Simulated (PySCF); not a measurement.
Gas-phase reaction: SeF6 + 2 SF2 = SeF4 + 2 SF3

Computed with PySCF (xtb for GFN2) and rigid-rotor harmonic-oscillator thermochemistry at 1 bar. † marks an energy on the PBE0/def2-TZVP geometry and frequencies; other levels use their own. MP2 freezes the core. Open shells (unrestricted): SF3 (multiplicity 2); the rest are closed-shell singlets. GFN2 has no spin-polarisation term. Se: all electrons, no relativistic terms. MP2 isn't extrapolated to the basis-set limit. Warning, point group unlike the PBE0 one: SF3, SeF4 (GFN2-xTB).

| level | ΔH°(298 K), kJ |
|---|---|
| GFN2-xTB | (withheld) |
| MP2/def2-TZVPP† | 94 |
| PBE/def2-SVP | (withheld) |
| PBE/def2-TZVP† | -60 |
| PBE0/def2-QZVP† | 7 |
| ωB97M-V/def2-TZVP† | (withheld) |

Complete the blanks.


- GFN2-xTB, ΔH°(298 K), kJ: -166
- PBE/def2-SVP, ΔH°(298 K), kJ: 8
- ωB97M-V/def2-TZVP†, ΔH°(298 K), kJ: 51
